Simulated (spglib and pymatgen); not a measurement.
# Ti$_{6}$Ga$_{16}$Ni$_{7}$ structure problem

```cif
data_Ga64Ni28Ti24
_chemical_formula_sum 'Ti24 Ga64 Ni28'
_space_group_name_H-M_alt 'Fm-3m'
_space_group_IT_number 225
_space_group_name_Hall '-F 4 2 3'
_cell_length_a 11.85955
_cell_length_b 11.85955
_cell_length_c 11.85955
_cell_angle_alpha 90.000
_cell_angle_beta 90.000
_cell_angle_gamma 90.000
loop_
_atom_site_label
_atom_site_type_symbol
_atom_site_symmetry_multiplicity
_atom_site_Wyckoff_symbol
_atom_site_fract_x
_atom_site_fract_y
_atom_site_fract_z
_atom_site_occupancy
Ti1 Ti 24 e 0.00000 0.00000 0.31115 1
Ga1 Ga 32 f 0.12102 0.12102 0.12102 1
Ga2 Ga 32 f 0.34352 0.34352 0.34352 1
Ni1 Ni 4 a 0.00000 0.00000 0.00000 1
Ni2 Ni 24 d 0.00000 0.25000 0.25000 1
```

Q: List the strongest reflections for Co Kα radiation (λ = 1.79026 Å).

A: Simulated powder pattern, Co Kα, λ = 1.79026 Å (kinematic, ideal powder, no thermal factors, no anomalous dispersion; the 30 strongest lines at most, above 1 %, up to 2θ = 90°):

```csv
2θ (°),d (Å),I/Imax (%),hkl
15.02,6.847,4.0,(111)
17.36,5.930,6.9,(200)
28.99,3.576,1.5,(311)
30.31,3.424,6.3,(222)
35.14,2.965,8.0,(400)
38.42,2.721,1.1,(331)
39.45,2.652,1.8,(420)
43.40,2.421,10,(422)
46.18,2.282,40,(333)+(511)
50.55,2.096,100,(440)
53.04,2.005,17,(531)
53.86,1.977,12,(600)+(442)
57.03,1.875,2.5,(620)
59.33,1.809,1.7,(533)
60.09,1.788,12,(622)
63.06,1.712,1.8,(444)
65.95,1.645,1.9,(640)
70.87,1.544,6.8,(731)+(553)
74.29,1.482,9.6,(800)
76.98,1.438,1.2,(644)+(820)
79.65,1.398,7.8,(660)+(822)
81.64,1.369,5.3,(751)+(555)
82.29,1.360,2.2,(662)
86.89,1.302,9.9,(753)+(911)
87.54,1.294,2.4,(842)
```

Structure: Materials Project mp-1194458, relaxed with DFT. Worked out with spglib and pymatgen to 0.01 Å.
